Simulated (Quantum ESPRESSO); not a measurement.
```xyz
10
Lattice="0.0000 4.7503 4.7503 4.7503 0.0000 4.7503 4.7503 4.7503 0.0000" Properties=species:S:1:pos:R:3 pbc="T T T"
Rb     7.1254     7.1254     7.1254
Rb     2.3751     2.3751     2.3751
Rb     4.7503     4.7503     4.7503
Tl     0.0000     0.0000     0.0000
F      2.1604     4.7503     4.7503
F      7.3401     4.7503     4.7503
F      4.7503     2.1604     4.7503
F      4.7503     7.3401     4.7503
F      4.7503     4.7503     2.1604
F      4.7503     4.7503     7.3401
```
Geometry: a computed entry of the Materials Project; it was not checked against measured cells. It is Rb3TlF6 in Fm-3m; whether this form has been observed was not checked. Stability against distortions was not tested. Forces on the atoms reach 0.19 eV/Å at this level.

A lattice sum over point charges, one formal value an element (Rb +1, Tl +3, F -1), with no Sternheimer factor, costs far less than a self-consistent run. Taken along the main axis of each site's self-consistent tensor, it gives:

```
site                         V along that axis, point charges (a.u.)
---------------------------  ---------------------------------------
F (atoms 5, 6, 7, 8, 9, 10)                                    0.075
```

Problem. How do the values of PBE PAW (JTH datasets; density from pw.x of a modified build of Quantum ESPRESSO, gradients reconstructed from it by a script) compare?

Solution. 
| site | Vzz, PAW (a.u.) | PAW over point charges |
|---|---|---|
| F | 0.849 | 11 |
  Cores are frozen. Against all-electron runs on small test molecules, this scheme's |Vzz| missed by −6 to +4 % (−29 % in KF) on F.
